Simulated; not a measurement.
Input file for the program: R-wB97X-V/def2-TZVPP on C2H2Cl2 (SMILES Cl/C=C/Cl).

Input for the program:
```yaml
crystal:
  periodic: [false, false, false]
  atoms:
    - {symbol: Cl, position_ang: [2.11495678, 0.40040823, -0.00044617]}
    - {symbol: C, position_ang: [0.55796574, -0.35460313, 0.00121554]}
    - {symbol: C, position_ang: [-0.55796590, 0.35460311, -0.00124261]}
    - {symbol: Cl, position_ang: [-2.11495681, -0.40040821, 0.00050948]}
    - {symbol: H, position_ang: [0.58210550, -1.43380881, 0.00442428]}
    - {symbol: H, position_ang: [-0.58210530, 1.43380880, -0.00446053]}
basis:
  gaussian:
    orbitals: def2-TZVPP
hamiltonian:
  xc: {name: wB97X-V}
scf: {lower_state_search: off}
```

Program output:

```
WARN dft: RAYON_NUM_THREADS=6 ignored (pool sized by the plan → 6); use --threads N
Functional definition: wB97X-V
these checks for a lower state are left out or cut short: stability, starts, cluster_reference, orbital_swaps, neighbouring_geometries, increment
integrals: 0.12 GiB planned
1098 factors; their error is unknown
integrals: 0.16 GiB planned
199 factors; integrals over basis functions are off by at most 3.3e-5 eV
mean field: 1.03 GiB planned
mean field evaluation 1: about -27147.1354 eV, gradient 2.2e1 eV
mean field evaluation 2: about -27147.8288 eV, gradient 1.4e1 eV
mean field evaluation 4: about -27148.2809 eV, gradient 7.2e-1 eV
mean field evaluation 8: about -27148.3273 eV, gradient 3.4e-1 eV
mean field evaluation 16: about -27148.3275 eV, gradient 2.5e-5 eV
mean field -27148.32745381 eV, -997.6826321303 hartree, gradient 3.5e-6 eV, S^2 0.000000; 0 other end points of the search recorded, 0 dependent functions left out
reference -27148.32745226 eV, -997.6826320734 hartree; 24, 24 occupied and 150, 150 virtual orbitals, 1098 factors
Total energy: -27148.32745226 eV, -997.6826320734 hartree
Checks for a lower state left out: stability, starts, cluster_reference, orbital_swaps, neighbouring_geometries, increment
```

The run converged.

Cost: about 6 core-seconds (a rough figure).
